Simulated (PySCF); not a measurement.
Metal–ligand bonds in Cd(OCH3)1–Y. Isolated molecules, 0 K electronic values unless said otherwise. One relaxed conformer stands for each flexible species; it need not be the lowest. Multiplicities are imposed; where one is given, others were not computed. Strings in code marks are SMILES.

The HOMO–LUMO gap from two functionals at the same geometries (r2SCAN-D4/def2-SVP), both in PySCF: PBE-D3(BJ)/def2-TZVP and TPSSh-D3(BJ)/def2-TZVP. 

| species | PBE-D3(BJ)/def2-TZVP (eV) |
|---|---|
| Y = Cl ([Cd(OCH3)(Cl)]) | 3.27 |
| Y = F ([Cd(OCH3)(F)]) | 3.27 |
| Y = Br | 3.20 |
| Y = OH | 3.39 |
| Y = NH2 ([Cd(OCH3)(NH2)]) | 3.51 |
| Y = CH3 | 3.94 |
| Y = OCH3 ([Cd(OCH3)2]) | 3.29 |
| Y = N(CH3)2 ([Cd(OCH3)(N(CH3)2)]) | 2.74 |
| Y = SH ([Cd(OCH3)(SH)]) | 3.46 |

Question: What does TPSSh-D3(BJ)/def2-TZVP give for each?

Answer: 
- Y = Cl ([Cd(OCH3)(Cl)]): 4.47
- Y = F ([Cd(OCH3)(F)]): 4.50
- Y = Br: 4.39
- Y = OH: 4.60
- Y = NH2 ([Cd(OCH3)(NH2)]): 4.68
- Y = CH3: 5.10
- Y = OCH3 ([Cd(OCH3)2]): 4.51
- Y = N(CH3)2 ([Cd(OCH3)(N(CH3)2)]): 3.80
- Y = SH ([Cd(OCH3)(SH)]): 4.65
Over these rows, drawn at random from the members with no instability flagged (it was tested for open shells, ions and some series alone), PBE minus TPSSh-D3(BJ): mean -1.18 eV, from -1.23 eV to -1.07 eV.
